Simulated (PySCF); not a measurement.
Gas-phase reaction: 2 MoO2Cl2 + 2 O3 ⇌ Mo2O6 + 4 ClO

Method: PySCF energies (xtb for GFN2) plus ideal-gas RRHO corrections (1 bar). † marks an energy on the PBE0/def2-TZVP geometry and frequencies; other levels use their own. Open shells (unrestricted): ClO (multiplicity 2, electronic degeneracy 4); the rest are closed-shell singlets. GFN2 has no spin-polarisation term. Spin-orbit splitting is ignored; it lowers the true energy and changes the entropy of ClO. B3LYP is the form with VWN-RPA correlation. Mo: scalar-relativistic def2 core potential, no spin-orbit coupling. The harmonic model lacks anharmonicity and excited electronic states, which grow with temperature; levels with a mode under 35 cm⁻¹ are left out. Strong static correlation: O3. Soft modes under 120 cm⁻¹ make the harmonic entropy rough for MoO2Cl2, Mo2O6.

ΔH° and ΔS° at 298 K: B3LYP/def2-TZVP† 138 kJ, 138 J/K; BLYP/def2-TZVP† 195 kJ, 138 J/K; GFN2-xTB 491 kJ, 150 J/K; PBE/def2-SVP 379 kJ, 139 J/K; PBE0/def2-QZVP† 143 kJ, 138 J/K.

With the heat capacities included, give log10 K (1 bar) at 500, 600, 1400, 2000, 2500 K from B3LYP/def2-TZVP†, BLYP/def2-TZVP†, GFN2-xTB, PBE/def2-SVP, PBE0/def2-QZVP†.


```json
[
 {"T (K)": "500", "B3LYP/def2-TZVP†": "-7.2", "BLYP/def2-TZVP†": "-13.1", "GFN2-xTB": "-43.4", "PBE/def2-SVP": "-32.2", "PBE0/def2-QZVP†": "-7.6"},
 {"T (K)": "600", "B3LYP/def2-TZVP†": "-4.7", "BLYP/def2-TZVP†": "-9.7", "GFN2-xTB": "-34.8", "PBE/def2-SVP": "-25.6", "PBE0/def2-QZVP†": "-5.1"},
 {"T (K)": "1400", "B3LYP/def2-TZVP†": "2.4", "BLYP/def2-TZVP†": "0.2", "GFN2-xTB": "-10.1", "PBE/def2-SVP": "-6.6", "PBE0/def2-QZVP†": "2.2"},
 {"T (K)": "2000", "B3LYP/def2-TZVP†": "4.0", "BLYP/def2-TZVP†": "2.5", "GFN2-xTB": "-4.5", "PBE/def2-SVP": "-2.3", "PBE0/def2-QZVP†": "3.9"},
 {"T (K)": "2500", "B3LYP/def2-TZVP†": "4.7", "BLYP/def2-TZVP†": "3.6", "GFN2-xTB": "-1.9", "PBE/def2-SVP": "-0.3", "PBE0/def2-QZVP†": "4.7"}
]
```
